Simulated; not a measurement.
Output of a run (abridged):

```
WARN basis.ecutwfc = 420 eV, the default
WARN dft: RAYON_NUM_THREADS=1 ignored (pool sized by the plan → 1); use --threads N
Pseudopotentials: kind: paw
Pseudopotential: Ge, paw, valence charge 14
Pseudopotential: Ir, paw, valence charge 17
Crystal: 12 atoms, lattice volume = 324.629 Å³
Basis set: ecut = 420 eV, 6415 PW (Γ), exchange–correlation on 54×54×288 points (8 copies of the dense FFT grid, shifted against one another)
Bands: 116, of which v1, the nominal top of the filled ones, is band 96 counted from 1 (95 counted from 0)
Symmetry: 8 space group operations
k-points: 10 of 49
Initial density: superposition of atomic densities (neutral atoms: chi_scale 0, normalization atom), corrected by the library's trained network
Initial wavefunctions: pseudopotential atomic-orbital guess
Eigensolver: davidson
Functional: x = pbe(κ = 0.804, μ = 0.2195149727645171), c = pbe(β = 0.06672455060314922)
SCF iter   1: F=—  HF=-112655.437195 eV  |F-HF|=—  |Δ(HF+E_count)|=         —  Δρ=8.57e-3  dr2=3.39e-1  ethr=1.77e-3  p=-0.000 e·Å  D=-9.96e-6 V/Å  ΔV_dip=0.00 eV  dr2_dipole=8.59e-7  V_vac-E_F(+/−)=4.85/4.85 eV  ⟨swp⟩=7.0  Hψ=4681  notcnv=0  defer=23
all-band conjugate gradients solve this SCF's bands
efield: sawtooth ramp at fractional position 0.9500 (placed from the atoms, in the widest stretch of the axis that holds none …
preconditioner: auto → LDOS
SCF iter   2: F=—  HF=-112655.419324 eV  |F-HF|=—  |Δ(HF+E_count)|=   1.79e-2  S|Δr|=    0.00e0  Δρ=4.00e-3  dr2=7.00e-2  ethr=1.76e-4  p=-0.000 e·Å  D=-3.71e-5 V/Å  ΔV_dip=0.00 eV  dr2_dipole=1.25e-5  V_vac-E_F(+/−)=4.74/4.74 eV  ⟨swp⟩=3.0  Hψ=2860 [...]
SCF iter   3: F=—  HF=-112655.405238 eV  |F-HF|=—  |Δ(HF+E_count)|=   1.41e-2  S|Δr|=    0.00e0  Δρ=1.75e-3  dr2=2.18e-2  ethr=3.65e-5  p=-0.000 e·Å  D=-3.33e-6 V/Å  ΔV_dip=0.00 eV  dr2_dipole=1.50e-6  V_vac-E_F(+/−)=4.75/4.75 eV  ⟨swp⟩=2.0  Hψ=1924 [...]
SCF iter   4: F=—  HF=-112655.400927 eV  |F-HF|=—  |Δ(HF+E_count)|=   4.31e-3  S|Δr|=    0.00e0  Δρ=6.66e-4  dr2=2.28e-3  ethr=1.14e-5  p=0.000 e·Å  D=1.79e-7 V/Å  ΔV_dip=-0.00 eV  dr2_dipole=9.06e-8  V_vac-E_F(+/−)=4.73/4.73 eV  ⟨swp⟩=2.0  Hψ=1488  [...]
SCF iter   5: F=—  HF=-112655.400260 eV  |F-HF|=—  |Δ(HF+E_count)|=   6.66e-4  S|Δr|=    0.00e0  Δρ=1.91e-4  dr2=4.42e-4  ethr=1.19e-6  p=0.000 e·Å  D=4.51e-7 V/Å  ΔV_dip=-0.00 eV  dr2_dipole=1.76e-8  V_vac-E_F(+/−)=4.72/4.73 eV  ⟨swp⟩=2.0  Hψ=1557  [...]
SCF iter   6: F=—  HF=-112655.400204 eV  |F-HF|=—  |Δ(HF+E_count)|=   5.61e-5  S|Δr|=    0.00e0  Δρ=4.09e-5  dr2=1.76e-5  ethr=2.30e-7  p=0.000 e·Å  D=2.06e-6 V/Å  ΔV_dip=-0.00 eV  dr2_dipole=2.01e-9  V_vac-E_F(+/−)=4.72/4.72 eV  ⟨swp⟩=2.2  Hψ=1870  [...]
SCF iter   7: F=—  HF=-112655.399650 eV  |F-HF|=—  |Δ(HF+E_count)|=   5.55e-4  S|Δr|=    0.00e0  Δρ=1.46e-5  dr2=9.45e-7  ethr=9.19e-9  p=0.000 e·Å  D=2.57e-6 V/Å  ΔV_dip=-0.00 eV  dr2_dipole=2.52e-9  V_vac-E_F(+/−)=4.72/4.72 eV  ⟨swp⟩=3.3  Hψ=2201  [...]
SCF iter   8: F=—  HF=-112655.399650 eV  |F-HF|=—  |Δ(HF+E_count)|=   5.46e-7  S|Δr|=    0.00e0  Δρ=5.37e-6  dr2=3.02e-7  ethr=4.92e-10  p=0.000 e·Å  D=2.56e-6 V/Å  ΔV_dip=-0.00 eV  dr2_dipole=5.33e-11  V_vac-E_F(+/−)=4.72/4.72 eV  ⟨swp⟩=2.3  [...]
SCF iter   9: F=-112655.399650 eV  HF=-112655.399650 eV  |F-HF|=3.84e-8  |Δ(HF+E_count)|=   1.02e-8  S|Δr|=    0.00e0  Δρ=2.57e-6  dr2=4.43e-8  ethr=5.21e-11  p=0.000 e·Å  D=2.53e-6 V/Å  ΔV_dip=-0.00 eV  dr2_dipole=4.28e-11  V_vac-E_F(+/−)=4.72/4.72 [...]
WARN: efield: at this solve's end the planar-averaged density reaches 6.11e-5 e/Å³ inside the ramp window [0.9035, 0.0965] (bound 1e-5 e/Å³), and -2.15e-5 e/Å³ …
SCF 1 converged in 9 iterations: F = -112655.399650 eV  dr2 = 4.43e-8
SCF converged after 9 iterations
Stability not checked (fill_not_monotonic)
Free energy (F): -112655.399650 eV
Harris-Foulkes:  -112655.399650 eV  (|F-HF|=3.84e-8)
Internal energy: -112655.385807 eV  (E = F + TS)
E sigma→0 (E₀):  -112655.395036 eV
Entropy (-TS):   -0.013843 eV (-1.154 meV/atom)
Fermi energy:    9.547021 eV
Dipole field:    D = 0.000009 V/Å  (p = 0.000017 e·Å, saw-weighted, corrected)
Work function:   Φ+ = 4.7174 eV   Φ− = 4.7179 eV
Levels:          The Fermi level and band energies are counted from a zero that moves with the ramp; work functions are not
Vacuum region:   at the solve's end the planar-averaged density reaches 6.11e-5 e/Å³ inside the ramp window [0.9035, 0.0965] (bound 1e-5 e/Å³), and -2.15e-5 …
--- Per-component energies (eV) ---
  E_band       = -3400.492777
  E_kinetic    = 5473.994214
  E_local      = -194039.363884  (includes V_loc(G=0)·N_el)
  E_nonlocal   = 2267.803441
  E_hartree    = 94343.314574
  E_xc         = -2454.750597
  E_vxc        = -2670.908639  (∫ρ·V_xc dr)
  E_paw        = -81875.995378  (= ΣΔE_a)
  E_vpaw       = -3118.672163  (= ΣTr[D̂ρ^β])
  E_aug_tail   = 0.001919  (compensation charges beyond the density's cutoff)
  E_efield     = 0.000000  (sawtooth field / dipole correction)
  E_vefield    = -0.000000  (∫n·V_field dr)
  E_ewald      = 63629.609904
  E_smearing   = -0.013843  (= −TS)
  E_closure    = 0.000000  (closes the sum)
  Σ components = -112655.399650   (vs F -112655.399650, Δ=0.00e0)
--- Forces (eV/Å), atoms counted from 1 ---
  atom   1  Ge    -0.00000000     0.00000000    -1.62436777
  atom   2  Ge     0.00000000     0.00000000     1.66451547
  atom   3  Ge     0.00000000     0.00000000    -1.66412466
  atom   4  Ge     0.00000000     0.00000000     1.62467845
  atom   5  Ir     0.00000000     0.00000000     0.35927519
  atom   6  Ir     0.00000000     0.00000000     0.35927519
  atom   7  Ir    -0.00000000     0.00000000     4.72490282
  atom   8  Ir     0.00000000     0.00000000    -4.62655709
  atom   9  Ir    -0.00000000     0.00000000    -0.36088825
  atom  10  Ir     0.00000000     0.00000000    -0.36088825
  atom  11  Ir     0.00000000     0.00000000     4.62802370
  atom  12  Ir    -0.00000000     0.00000000    -4.72385429
  max |Σ_I F_I| component: 9.48e-6 eV/Å
--- Band table (eV; the first three rows and the last of 10) ---
  k-point 0: bands = ["-83.3751", "-83.3751", "-83.3326", "-83.3326", "-82.6155", "-82.6153", "-82.3065", "-82.3064", "-40.5491", "-40.5491", "-40.5491", "-40.5491", "-40.4753", "-40.4753", "-40.3118", "-40.3117", "-40.1821", "-40.1821", "-40.1821", [...]
  k-point 1: bands = ["-83.3728", "-83.3728", "-83.3345", "-83.3345", "-82.6157", "-82.6155", "-82.3067", "-82.3066", "-40.5323", "-40.5322", "-40.5314", "-40.5313", "-40.4740", "-40.4740", "-40.3320", "-40.3319", "-40.2006", "-40.2005", "-40.1959", [...]
  k-point 2: bands = ["-83.3665", "-83.3664", "-83.3399", "-83.3399", "-82.6161", "-82.6160", "-82.3070", "-82.3069", "-40.4864", "-40.4861", "-40.4814", "-40.4814", "-40.4658", "-40.4655", "-40.3758", "-40.3758", "-40.2521", "-40.2520", "-40.2429", [...]
  k-point 9: bands = ["-83.3528", "-83.3528", "-83.3507", "-83.3507", "-82.6177", "-82.6176", "-82.3081", "-82.3080", "-40.6195", "-40.6194", "-40.5742", "-40.5741", "-40.4655", "-40.4653", "-40.4589", "-40.4587", "-40.1202", "-40.1202", "-40.0970", [...]
```

The structure:

```
CELL_PARAMETERS angstrom
      3.88675     0.00000     0.00000
      0.00000     3.88675     0.00000
      0.00000     0.00000    21.48890
ATOMIC_POSITIONS crystal
  Ge 0.50000 0.00000 0.27921
  Ge 0.00000 0.50000 0.44480
  Ge 0.50000 0.00000 0.55520
  Ge 0.00000 0.50000 0.72079
  Ir 0.00000 0.00000 0.36201
  Ir 0.50000 0.50000 0.36201
  Ir 0.50000 0.00000 0.43652
  Ir 0.00000 0.50000 0.28749
  Ir 0.00000 0.00000 0.63799
  Ir 0.50000 0.50000 0.63799
  Ir 0.50000 0.00000 0.71251
  Ir 0.00000 0.50000 0.56348
```

Write an input that gives this output.

Other spellings and defaults could give the same log, and not every line can be read from it. The input that was run (DFT, PBE, plane waves, default PAW files):

Input for the program:
```yaml
# Ir2Ge
crystal:
  lattice:
    - [3.886752, 0.000000, 0.000000]
    - [0.000000, 3.886752, 0.000000]
    - [0.000000, 0.000000, 21.488900]
  atoms:
    - { symbol: Ge, position: [0.500000, 0.000000, 0.279214] }
    - { symbol: Ge, position: [0.000000, 0.500000, 0.444802] }
    - { symbol: Ge, position: [0.500000, 0.000000, 0.555198] }
    - { symbol: Ge, position: [0.000000, 0.500000, 0.720786] }
    - { symbol: Ir, position: [0.000000, 0.000000, 0.362010] }
    - { symbol: Ir, position: [0.500000, 0.500000, 0.362010] }
    - { symbol: Ir, position: [0.500000, 0.000000, 0.436523] }
    - { symbol: Ir, position: [0.000000, 0.500000, 0.287493] }
    - { symbol: Ir, position: [0.000000, 0.000000, 0.637994] }
    - { symbol: Ir, position: [0.500000, 0.500000, 0.637994] }
    - { symbol: Ir, position: [0.500000, 0.000000, 0.712507] }
    - { symbol: Ir, position: [0.000000, 0.500000, 0.563477] }
kpoints:
  mp_grid:
    grid: [7, 7, 1]
hamiltonian:
  xc: pbe
  pseudopotentials:
    kind: paw
efield:
  axis: 3
  dipole_correction: true
scf:
  occupations:
    method: cold
    width: 0.0073 Ry
output:
  forces: true
  eigenvalues: true
```

The starting cell was generated: these elements placed on a structure prototype, without a prior relaxation; it need not be a known phase or ordering of this composition. The slab is cut from that crystal, and its faces are unrelaxed. Spin-orbit coupling is off. Spin polarisation is off. Forces in this geometry exceed 1 eV/Å.

The program is a first-principles code.
